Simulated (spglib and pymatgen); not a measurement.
**KAg2AsO4: one structure**

This cell was written in a non-standard basis with a shifted origin.

```
KAg2AsO4
1.0
    0.00000     0.00000    -7.20865
   -3.00374     3.00374    -3.60432
    3.00374     3.00374    -3.60432
Ag As K O
2 1 1 4
Cartesian
 -0.54716   1.98872  -3.02684
 -0.54716   1.98872  -6.63116
 -0.54716   4.99246 -12.03764
 -0.54716   4.99246  -8.43332
 -2.54164   2.99797  -7.44163
 -1.55642   3.98320 -11.04595
  0.46210   3.98320  -5.82069
  1.44732   2.99797  -9.42502
```

**Question.** Determine the space group and list the independent atoms.

**Answer.** Tetragonal, point group -42m, Pearson symbol tI16; the primitive cell holds 8 atoms. Sites, in one of the equivalent choices of origin:

Space group I-42m (No. 121); a = 6.007 Å, b = 6.007 Å, c = 7.209 Å, α = 90.00°, β = 90.00°, γ = 90.00°

```csv
atom,site,symmetry,x,y,z
K,2b,-42m,0.0000,0.0000,0.5000
Ag,4d,-4..,0.0000,0.5000,0.2500
As,2a,-42m,0.0000,0.0000,0.0000
O,8i,..m,0.1680,0.1680,0.1376
```

The structure is the DFT-relaxed one (GGA, GGA+U or r2SCAN) of Materials Project entry mp-12015. By spglib and pymatgen, symprec 0.01 Å.
